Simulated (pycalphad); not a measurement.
CALPHAD calculation (pycalphad, COST 507 light-alloy database (1999)), 1 atm. The database dates from 1999; later assessments differ in places, in temperatures and in the compounds included. Amounts are mole fractions of atoms.

Task: Give the equilibrium state of Al-19.91W (wt.%) at 1475 K.

Result: 
```
T = 1475.00 K, P = 101325 Pa, N = 1 mol of atoms
G = -81635 J/mol, H = 45130 J/mol, S = 85.94 J/(mol K)  (SER reference)
chemical potentials (J/mol): Al -81122, W -95706
phase             fraction      x(Al)       x(W)
LIQUID              0.9848     0.9673     0.0327
AL4W                0.0152     0.8000     0.2000
```

Task: Give the equilibrium state of Al-19.91W (wt.%) at 1025 K.

Result: liquid, fraction 0.792, with 0.41 W wt.%; AL5W, fraction 0.208, with 57.7 W wt.%.

Database names, with the compositions (at.%) that they take in these runs: AL4W: Al 80 W 20; AL5W: Al 83 W 17.
